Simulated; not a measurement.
## Li in Fd-3m

Space group Fd-3m, origin choice 1 (No. 227); a = 5.9304 Å, b = 5.9304 Å, c = 5.9304 Å, α = 90.00°, β = 90.00°, γ = 90.00°

| atom | site | symmetry | x | y | z |
|---|---|---|---|---|---|
| Li | 8a | -43m | 0.0000 | 0.0000 | 0.0000 |

In the conventional cell, repeated periodically, the Li atom at (0.0000, 0.0000, 0.0000) of the first cell is replaced by Sc; no atom relaxes.

Give the symmetry of the changed crystal and its independent sites.

Cubic, point group -43m (order 24, from 48), Pearson symbol cP8. Geometry alone; nothing is said of energy. Sites in one of the equivalent settings:

Space group P-43m (No. 215); a = b = c = 5.9304 Å, α = β = γ = 90.00°

| atom | site | symmetry | x | y | z |
|---|---|---|---|---|---|
| Li | 3c | -42.m | 0.0000 | 0.5000 | 0.5000 |
| Li | 4e | .3m | 0.2500 | 0.2500 | 0.2500 |
| Sc | 1a | -43m | 0.0000 | 0.0000 | 0.0000 |

Relaxed structure: r2SCAN, not spin-polarised, no dispersion term. This is a model phase: the elements were set into a structure type, and it need not exist. By spglib and pymatgen, symprec 0.01 Å.
